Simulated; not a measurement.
# The stack of 1T-HfSSe under 1T-HfS2, upper layer turned by 180° between two gates, part 3 of 3

How do the bands of the stack of 1T-HfSSe under 1T-HfS2, upper layer turned by 180° follow a displacement field between two gates?

Plane-wave DFT, PBE-D3(BJ), built-in PAW.

So far, gap along the path (eV): step 3 (gated layer, displacement field 0) 0.510; step 4 (displacement field 0.905 V/nm) 0.595; step 5 (displacement field 1.81 V/nm) 0.613.

**6. Gated layer, displacement field 2.71 V/nm**

input.yaml

```yaml
crystal:
  lattice:
    - [3.6415191502, 0.0, 0.0]
    - [-1.8207595751, 3.1536480924, 0.0]
    - [0.0, 0.0, 48.495021788]
  atoms:
    - { symbol: Se, position: [0.6666666667, 0.3333333333, 0.4082893309] }
    - { symbol: Hf, position: [0.0, 0.0, 0.4422745382] }
    - { symbol: S, position: [0.3333333333, 0.6666666667, 0.4714112318] }
    - { symbol: S, position: [0.6666666667, 0.3333333333, 0.5322232665] }
    - { symbol: Hf, position: [0.3333333333, 0.6666666667, 0.5619334907] }
    - { symbol: S, position: [0.0, 0.0, 0.5917106691] }
  periodic: [true, true, false]
  symmetry: { detect: true }
kpoints:
  mp_grid: { grid: [24, 24, 1] }
  band_path:
    path: [[0, 0, 0], [0.5, 0, 0], [0.33333333, 0.33333333, 0], [0, 0, 0]]
    npoints: 16
hamiltonian:
  xc: pbe
  dispersion: d3bj
scf:
  occupations: { method: fermi_dirac, width: 0.02585 }
  convergence: { dr2_threshold: 1.0e-10 }
output:
  forces: true
  eigenvalues: true
  write_potential: true
  write_density: true
  volumetric_format: npy
external_charges:
  - { charge: 0, barrier: 10, axis: 3, height: 33.195, sigma: 0.25 }
  - { charge: -0.017226, axis: 3, height: 34.695, sigma: 0.5 }
  - { charge: 0, barrier: 10, axis: 3, height: 15.3, sigma: 0.25 }
  - { charge: 0.017226, axis: 3, height: 13.8, sigma: 0.5 }
```

On the command line:

```sh
$ dft run input.yaml --threads 4 --pin off --max-ram 6144MiB --backend cpu --events-out ev --progress --plain --runs-dir out
```

Numbers of over 12 decimals in the logs are rounded to 6 here.

Output:

```text
[...]
Crystal: 6 atoms, lattice volume = 556.920 Å³
Basis set: ecut = 420 eV, 10747 PW (Γ), exchange–correlation on 50×50×720 points (8 copies of the dense FFT grid, shifted against one another)
Bands: 52, of which v1, the nominal top of the filled ones, is band 43 counted from 1 (42 counted from 0)
Symmetry: 6 space group operations
[...]
k-points: 61 of 576 (time reversal used)
[...]
--- Band table (eV; the first three rows and the last of 61) ---
  k-point 0: bands = [... 39 lower, -6.2876, -6.2876, -5.8147, -5.8147, -4.2331, -4.2331, -4.2025, -4.2025, ... 5 higher]
  k-point 1: bands = [... 39 lower, -6.4215, -6.3430, -5.9889, -5.8828, -4.2116, -4.1792, -4.1574, -4.1305, ... 5 higher]
  k-point 2: bands = [... 39 lower, -6.6069, -6.4862, -6.3695, -6.0505, -4.2217, -4.1672, -3.9675, -3.9394, ... 5 higher]
  k-point 60: bands = [... 39 lower, -8.1467, -8.0428, -8.0263, -7.8069, -3.4915, -3.4338, -2.9550, -2.7093, ... 5 higher]
[key lines of the parts left out:]
SCF converged after 17 iterations
Free energy (F): -39628.693584 eV
Fermi energy:    -5.520761 eV
```

Run time: 71 s. Hardware: 4 threads of AMD EPYC 9R45, shared host; peak memory 1.8 GiB.

The electronic bands at the labelled points (eV, zero at the Fermi level of the run, which the smearing sets inside the gap):

```
  point  band 40  band 41  band 42  band 43  band 44  band 45  band 46  band 47
      Γ    -0.77    -0.77    -0.29    -0.29     1.29     1.29     1.32     1.32
halfway    -1.66    -1.40    -1.25    -1.17     0.78     0.95     2.55     2.60
      M    -2.10    -1.91    -1.82    -1.43     0.33     0.54     3.34     3.36
halfway    -2.62    -2.49    -2.09    -2.04     1.24     1.36     3.03     3.11
      K    -2.63    -2.52    -2.51    -2.29     2.03     2.09     2.57     2.81
halfway    -2.31    -1.98    -1.33    -1.29     1.45     1.66     1.83     2.03
      Γ    -0.77    -0.77    -0.29    -0.29     1.29     1.29     1.32     1.32
```

The gap, the smaller of path and mesh, is 0.619 eV.

**7. Gated layer, displacement field 3.62 V/nm**

Edit input.yaml of step 6 so:

```diff
@@ -28,2 +28,3 @@
   eigenvalues: true
+  dos: { projected: true, e_range: [-3, 3], de: 0.01 }
   write_potential: true
@@ -31,6 +32,7 @@
   volumetric_format: npy
+  elf: true
 external_charges:
   - { charge: 0, barrier: 10, axis: 3, height: 33.195, sigma: 0.25 }
-  - { charge: -0.017226, axis: 3, height: 34.695, sigma: 0.5 }
+  - { charge: -0.022968, axis: 3, height: 34.695, sigma: 0.5 }
   - { charge: 0, barrier: 10, axis: 3, height: 15.3, sigma: 0.25 }
-  - { charge: 0.017226, axis: 3, height: 13.8, sigma: 0.5 }
+  - { charge: 0.022968, axis: 3, height: 13.8, sigma: 0.5 }
```

Output:

```text
[...]
Crystal: 6 atoms, lattice volume = 556.920 Å³
Basis set: ecut = 420 eV, 10747 PW (Γ), exchange–correlation on 50×50×720 points (8 copies of the dense FFT grid, shifted against one another)
Bands: 52, of which v1, the nominal top of the filled ones, is band 43 counted from 1 (42 counted from 0)
Symmetry: 6 space group operations
[...]
k-points: 61 of 576 (time reversal used)
[...]
--- Band table (eV; the first three rows and the last of 61) ---
  k-point 0: bands = [... 39 lower, -6.2465, -6.2465, -5.8769, -5.8769, -4.2913, -4.2913, -4.1624, -4.1624, ... 5 higher]
  k-point 1: bands = [... 39 lower, -6.3818, -6.3020, -6.0508, -5.9449, -4.2674, -4.2125, -4.1417, -4.0936, ... 5 higher]
  k-point 2: bands = [... 39 lower, -6.6099, -6.4455, -6.4195, -6.1122, -4.2760, -4.1314, -4.0135, -3.9117, ... 5 higher]
  k-point 60: bands = [... 39 lower, -8.1635, -8.0637, -8.0007, -7.7941, -3.4916, -3.4524, -3.0123, -2.7686, ... 5 higher]
[key lines of the parts left out:]
SCF converged after 17 iterations
Free energy (F): -39628.674346 eV
Fermi energy:    -5.580478 eV
```

Wall time 80 s (4 threads); peak memory 2 GiB; 4.1 min of CPU time.

The gap, the smaller of path and mesh, is 0.624 eV.

**8. Gated layer, displacement field -1.81 V/nm**

Edit input.yaml of step 7 so:

```diff
@@ -35,4 +35,4 @@
   - { charge: 0, barrier: 10, axis: 3, height: 33.195, sigma: 0.25 }
-  - { charge: -0.022968, axis: 3, height: 34.695, sigma: 0.5 }
+  - { charge: 0.011484, axis: 3, height: 34.695, sigma: 0.5 }
   - { charge: 0, barrier: 10, axis: 3, height: 15.3, sigma: 0.25 }
-  - { charge: 0.022968, axis: 3, height: 13.8, sigma: 0.5 }
+  - { charge: -0.011484, axis: 3, height: 13.8, sigma: 0.5 }
```

Output:

```text
[...]
Crystal: 6 atoms, lattice volume = 556.920 Å³
Basis set: ecut = 420 eV, 10747 PW (Γ), exchange–correlation on 50×50×720 points (8 copies of the dense FFT grid, shifted against one another)
Bands: 52, of which v1, the nominal top of the filled ones, is band 43 counted from 1 (42 counted from 0)
Symmetry: 6 space group operations
[...]
k-points: 61 of 576 (time reversal used)
[...]
--- Band table (eV; the first three rows and the last of 61) ---
  k-point 0: bands = [... 39 lower, -6.5098, -6.5098, -5.5139, -5.5139, -4.4261, -4.4261, -3.9445, -3.9445, ... 5 higher]
  k-point 1: bands = [... 39 lower, -6.5650, -6.5439, -5.6887, -5.5823, -4.4061, -4.3581, -3.9192, -3.8643, ... 5 higher]
  k-point 2: bands = [... 39 lower, -6.7077, -6.5122, -6.0874, -5.7502, -4.3974, -4.1774, -3.9258, -3.6633, ... 5 higher]
  k-point 60: bands = [... 39 lower, -8.2884, -7.8246, -7.7906, -7.6981, -3.7067, -3.1632, -2.8989, -2.8490, ... 5 higher]
[key lines of the parts left out:]
SCF converged after 17 iterations
Free energy (F): -39628.706946 eV
Fermi energy:    -5.378268 eV
```

Run time: 93 s. Hardware: 4 threads; peak memory 2 GiB; 3.9 min of CPU time.

The gap, the smaller of path and mesh, is 0.304 eV.

**9. The series together**

This step: plane-wave DFT, PBE-D3(BJ), built-in PAW; response to a displacement field between two gates.

The potential behind each gate is read from every run and counted from the uncharged case.

This step gave:

| Item | Value |
| --- | --- |
| electrostatic distance between the gates | 11.19 Å |
| geometric distance between the gates | 20.90 Å |

Electron's potential behind the upper gate less behind the lower, less the value without field. The step of the electron's potential energy between the gates by displacement field D/eps0:

```
displacement field D/eps0 (V/nm)  step of the electron's potential energy between the gates (eV)
                           -1.81                                                           -2.03
                            0.00                                                               0
                            0.90                                                            1.01
                            1.81                                                            2.03
                            2.71                                                            3.04
                            3.62                                                            4.05
```

The smaller of the gaps on the path and on the k-mesh, counted as 0 under 0.03 eV. The gap by displacement field D/eps0:

```
displacement field D/eps0 (V/nm)  gap (eV)
                           -1.81     0.304
                            0.00     0.510
                            0.90     0.595
                            1.81     0.613
                            2.71     0.620
                            3.62     0.624
```

By hand: 3.62 V/nm over the 20.90 Å between the sheets would give 7.56 V in vacuum; the run has 4.05 V, as over 11.19 Å.

**10. The same run with other settings: crystal.symmetry = {"detect": false}**

This step: plane-wave DFT, PBE-D3(BJ), built-in PAW.

A run with a changed input: it repeats the earlier run at 0.905 V/nm with crystal.symmetry from detect: true to detect: false.

input.yaml, the sections that differ from step 8:

```yaml
crystal:
  lattice:
    - [3.6415191502, 0.0, 0.0]
    - [-1.8207595751, 3.1536480924, 0.0]
    - [0.0, 0.0, 48.495021788]
  atoms:
    - { symbol: Se, position: [0.6666666667, 0.3333333333, 0.4082893309] }
    - { symbol: Hf, position: [0.0, 0.0, 0.4422745382] }
    - { symbol: S, position: [0.3333333333, 0.6666666667, 0.4714112318] }
    - { symbol: S, position: [0.6666666667, 0.3333333333, 0.5322232665] }
    - { symbol: Hf, position: [0.3333333333, 0.6666666667, 0.5619334907] }
    - { symbol: S, position: [0.0, 0.0, 0.5917106691] }
  periodic: [true, true, false]
  symmetry: { detect: false }
output:
  forces: true
  eigenvalues: true
  write_potential: true
  write_density: true
  volumetric_format: npy
external_charges:
  - { charge: 0, barrier: 10, axis: 3, height: 33.195, sigma: 0.25 }
  - { charge: -0.005742, axis: 3, height: 34.695, sigma: 0.5 }
  - { charge: 0, barrier: 10, axis: 3, height: 15.3, sigma: 0.25 }
  - { charge: 0.005742, axis: 3, height: 13.8, sigma: 0.5 }
# kpoints, hamiltonian, scf: as in step 8
```

Output:

```text
[...]
Crystal: 6 atoms, lattice volume = 556.920 Å³
Basis set: ecut = 420 eV, 10747 PW (Γ), exchange–correlation on 50×50×720 points (8 copies of the dense FFT grid, shifted against one another)
Bands: 52, of which v1, the nominal top of the filled ones, is band 43 counted from 1 (42 counted from 0)
Symmetry: 1 space group operations
k-points: 290 of 576 (time reversal used)
[...]
SCF iter   1: F=—  HF=-39630.312901 eV  |F-HF|=—  |Δ(HF+E_count)|=         —  Δρ=2.52e-2  dr2=5.56e0  ethr=3.10e-3  ⟨swp⟩=13.9  Hψ=96511  notcnv=0  defer=5
[...]
SCF iter  16: F=-39628.715502 eV  HF=-39628.715502 eV  |F-HF|=5.82e-10  |Δ(HF+E_count)|=  1.89e-10  Δρ=5.92e-8  dr2=5.78e-11  ethr=1.00e-12  ⟨swp⟩=26.7  Hψ=142590  notcnv=0
SCF 1 converged in 16 iterations: F = -39628.715502 eV  dr2 = 5.78e-11
[...]
SCF converged after 16 iterations
Free energy (F): -39628.715502 eV
[...]
Internal energy: -39628.715502 eV  (E = F + TS)
E sigma→0 (E₀):  -39628.715502 eV
Entropy (-TS):   -0.000000 eV (-0.000 meV/atom)
Fermi energy:    -5.413606 eV
[...]
--- Forces (eV/Å), atoms and charges each counted from 1 ---
  atom   1  Se    -0.00000000     0.00000000    -0.01506499
  atom   2  Hf    -0.00000000    -0.00000000     0.03193847
  atom   3  S      0.00000001     0.00000000    -0.01711247
  atom   4  S      0.00000000     0.00000000    -0.01605506
  atom   5  Hf    -0.00000000     0.00000000     0.03373429
  atom   6  S     -0.00000000    -0.00000000    -0.01725725
  external charge   1     0.00000000     0.00000000     0.00016037
  external charge   2     0.00000000     0.00000000    -0.00025977
  external charge   3     0.00000000     0.00000000    -0.00034540
  external charge   4     0.00000000     0.00000000     0.00025973
  max |Σ_I F_I| component, the external charges' with the atoms': 2.08e-6 eV/Å
--- Band table (eV; the first three rows and the last of 290) ---
  k-point 0: bands = [... 39 lower, -6.3737, -6.3737, -5.6918, -5.6918, -4.2909, -4.2909, -4.1136, -4.1136, ... 5 higher]
  k-point 1: bands = [... 39 lower, -6.5011, -6.4289, -5.8664, -5.7602, -4.2711, -4.2230, -4.0883, -4.0335, ... 5 higher]
  k-point 2: bands = [... 39 lower, -6.5869, -6.5719, -6.2586, -5.9280, -4.2636, -4.0938, -4.0424, -3.8328, ... 5 higher]
  k-point 289: bands = [... 39 lower, -7.6575, -7.4271, -7.3620, -6.8290, -5.0971, -5.0536, -2.2458, -2.1960, ... 5 higher]
```

Elapsed: 4.8 min, on 4 threads; peak memory 4.8 GiB; 15 min of CPU time.

Numbers from this step:

```yaml
gap_along_the_path: 0.5948 eV
smallest_direct_gap_along_the_path: 1.401 eV
gap_the_smaller_of_path_and_mesh: 0.5948 eV
potential_beyond_the_upper_barrier_and_gate_less_the_barrier_from_the_fermi_level: 5.912 eV
```

The electronic bands at the labelled points (eV, zero at the Fermi level of the run, which the smearing sets inside the gap):

```
  point  band 40  band 41  band 42  band 43  band 44  band 45  band 46  band 47
      Γ    -0.96    -0.96    -0.28    -0.28     1.12     1.12     1.30     1.30
halfway    -1.85    -1.50    -1.24    -1.23     0.73     0.81     2.39     2.58
      M    -2.24    -2.01    -1.95    -1.42     0.32     0.36     3.17     3.22
halfway    -2.79    -2.51    -2.24    -2.06     1.16     1.25     2.91     2.99
      K    -2.77    -2.58    -2.49    -2.40     1.84     2.09     2.55     2.70
halfway    -2.50    -1.96    -1.49    -1.31     1.43     1.50     1.70     1.97
      Γ    -0.96    -0.96    -0.28    -0.28     1.12     1.12     1.30     1.30
```

```
                                                                                quantity  this run  earlier run  difference
                                                                 gap along the path (eV)    0.5948       0.5948      1.0e-6
                                                 smallest direct gap along the path (eV)     1.401        1.401      3.0e-6
potential beyond the upper barrier and gate, less the barrier, from the Fermi level (eV)     5.912        5.912           0
```

Nothing in the table moves by 0.01 in its unit.

**11. Varying the input: scf.lower_state_search = "off"**

Another changed input: it repeats the earlier run at 0.905 V/nm with scf.lower_state_search to off.

Edit input.yaml of step 10 so:

```diff
@@ -13,3 +13,3 @@
   periodic: [true, true, false]
-  symmetry: { detect: false }
+  symmetry: { detect: true }
 kpoints:
@@ -25,2 +25,3 @@
   convergence: { dr2_threshold: 1.0e-10 }
+  lower_state_search: "off"
 output:
```

Output:

```text
[...]
Crystal: 6 atoms, lattice volume = 556.920 Å³
Basis set: ecut = 420 eV, 10747 PW (Γ), exchange–correlation on 50×50×720 points (8 copies of the dense FFT grid, shifted against one another)
Bands: 52, of which v1, the nominal top of the filled ones, is band 43 counted from 1 (42 counted from 0)
Symmetry: 6 space group operations
[...]
k-points: 61 of 576 (time reversal used)
[...]
SCF iter   1: F=—  HF=-39630.313142 eV  |F-HF|=—  |Δ(HF+E_count)|=         —  Δρ=2.52e-2  dr2=5.56e0  ethr=3.10e-3  ⟨swp⟩=14.1  Hψ=20320  notcnv=0  defer=2
[...]
SCF iter  16: F=-39628.715502 eV  HF=-39628.715502 eV  |F-HF|=1.16e-10  |Δ(HF+E_count)|=  5.09e-11  Δρ=4.95e-8  dr2=3.06e-11  ethr=1.00e-12  ⟨swp⟩=26.0  Hψ=29171  notcnv=0
SCF 1 converged in 16 iterations: F = -39628.715502 eV  dr2 = 3.06e-11
[...]
SCF converged after 16 iterations
Free energy (F): -39628.715502 eV
[...]
Internal energy: -39628.715502 eV  (E = F + TS)
E sigma→0 (E₀):  -39628.715502 eV
Entropy (-TS):   -0.000000 eV (-0.000 meV/atom)
Fermi energy:    -5.413604 eV
[...]
--- Forces (eV/Å), atoms and charges each counted from 1 ---
  atom   1  Se     0.00000000     0.00000000    -0.01506575
  atom   2  Hf     0.00000000    -0.00000000     0.03193931
  atom   3  S     -0.00000000    -0.00000000    -0.01711311
  atom   4  S      0.00000000    -0.00000000    -0.01605301
  atom   5  Hf    -0.00000000    -0.00000000     0.03373257
  atom   6  S      0.00000000     0.00000000    -0.01725676
  external charge   1     0.00000000     0.00000000     0.00016037
  external charge   2     0.00000000     0.00000000    -0.00025977
  external charge   3     0.00000000     0.00000000    -0.00034540
  external charge   4     0.00000000     0.00000000     0.00025973
  max |Σ_I F_I| component, the external charges' with the atoms': 1.82e-6 eV/Å
--- Band table (eV; the first three rows and the last of 61) ---
  k-point 0: bands = [... 39 lower, -6.3737, -6.3737, -5.6918, -5.6918, -4.2909, -4.2909, -4.1136, -4.1136, ... 5 higher]
  k-point 1: bands = [... 39 lower, -6.5011, -6.4289, -5.8664, -5.7602, -4.2711, -4.2230, -4.0883, -4.0335, ... 5 higher]
  k-point 2: bands = [... 39 lower, -6.5869, -6.5719, -6.2586, -5.9280, -4.2636, -4.0938, -4.0424, -3.8328, ... 5 higher]
  k-point 60: bands = [... 39 lower, -8.1837, -7.9947, -7.8992, -7.8173, -3.5743, -3.3210, -2.8626, -2.7164, ... 5 higher]
```

The job ended after 76 s (4 threads; peak memory 1.8 GiB).

Electronic bands along the path, in eV, zero at the Fermi level of the run, which the smearing sets inside the gap:

```
  point  band 40  band 41  band 42  band 43  band 44  band 45  band 46  band 47
      Γ    -0.96    -0.96    -0.28    -0.28     1.12     1.12     1.30     1.30
halfway    -1.85    -1.50    -1.24    -1.23     0.73     0.81     2.39     2.58
      M    -2.24    -2.01    -1.95    -1.42     0.32     0.36     3.17     3.22
halfway    -2.79    -2.51    -2.24    -2.06     1.16     1.25     2.91     2.99
      K    -2.77    -2.58    -2.49    -2.40     1.84     2.09     2.55     2.70
halfway    -2.50    -1.96    -1.49    -1.31     1.43     1.50     1.70     1.97
      Γ    -0.96    -0.96    -0.28    -0.28     1.12     1.12     1.30     1.30
```

```
                                                                                quantity  this run  earlier run  difference
                                                                 gap along the path (eV)    0.5948       0.5948           0
                                                 smallest direct gap along the path (eV)     1.401        1.401           0
potential beyond the upper barrier and gate, less the barrier, from the Fermi level (eV)     5.912        5.912           0
```

Nothing in the table moves by 0.01 in its unit.

**12. Outcome**

| Property | Result |
| --- | --- |
| gap with uncharged gates | 0.510 eV |
| electrostatic distance between the gates | 11.2 Å |
| geometric distance between the gates | 20.9 Å |
| gap at 3.62 V/nm | 0.624 eV |

In words: The gap goes from 0.51 to 0.62 eV at 3.6 V/nm. The layers screen the field: the voltage is that of a vacuum gap 9.7 Å narrower than the real distance. The gates are charged sheets behind model barriers, not atoms. Gaps are the smaller of those on the path and on the mesh; band edges between these points would make them smaller still. Spin-orbit coupling is left out, which matters for the bands of elements this heavy.

[Logs are printed without paths, hosts, clocks, repeated set-up lines and the standing remarks that a program may print on its own settings, such as how far it seeks lower states.]

[Hosts, paths, dates, database ids (printed as entryN), source tags and the programs' standing remarks are cut or masked in the printed files.]

[Maps of the electrostatic potential energy from the program leave out the sawtooth potential of an applied field or a dipole correction, so their vacuum need not be flat; planar profiles and work functions include it.]
